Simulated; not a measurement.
Molecule: AlCl2, net charge 1, singlet state. It need not be the lowest isomer of its formula. SMILES: [Al+]([Cl])[Cl]
Geometry: optimised at B3LYP-D3(BJ)/def2-TZVP.

Parts of the frozen-core correlation energy in STO-3G (hartree). Frozen orbitals: 15; correlated occupied orbitals by spin: 8 and 8; virtual: 4 and 4. No spin-orbit coupling. Non-relativistic.

```csv
term,value
reference (HF),-1148.10380
MP2 opposite-spin,-0.02957
MP2 same-spin,-0.00786
CCSD correlation,-0.04572
(T),-0.00290
FCI minus CCSD(T),-0.00049
T1 diagnostic,0.015
largest doubles amplitude,0.072
```
